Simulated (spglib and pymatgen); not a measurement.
**CsTaS$_{3}$ in P6₃mc**

Space group P6₃mc (No. 186); a = b = 7.4276 Å, c = 6.0364 Å, α = β = 90.00°, γ = 120.00°

```csv
atom,site,symmetry,x,y,z
Cs,2b,3m.,0.6667,0.3333,0.2479
Ta,2a,3m.,0.0000,0.0000,0.0452
S,6c,.m.,0.1529,0.3058,0.2469
```

The cell is strained by +2 % along [100]; perpendicular directions and fractional coordinates are kept.

### Question
Which space group has the crystal after this change?

### Answer
Orthorhombic, point group mm2 (order 4, from 12), Pearson symbol oS20. Geometry alone; nothing is said of energy. Sites in one of the equivalent settings:

Space group Cmc2₁ (No. 36); a = 7.5761 Å, b = 12.8649 Å, c = 6.0364 Å, α = 90.00°, β = 90.00°, γ = 90.00°

```json
[
 {"atom": "Cs", "site": "4a", "symmetry": "m..", "x": "0.0000", "y": "0.6667", "z": "0.2521"},
 {"atom": "Ta", "site": "4a", "symmetry": "m..", "x": "0.0000", "y": "0.0000", "z": "0.4548"},
 {"atom": "S", "site": "8b", "symmetry": "1", "x": "0.2707", "y": "0.4236", "z": "0.2531"},
 {"atom": "S", "site": "4a", "symmetry": "m..", "x": "0.0000", "y": "0.1529", "z": "0.2531"}
]
```

Structure: Materials Project mp-1225870, relaxed with DFT. Analysis: spglib and pymatgen, 0.01 Å.
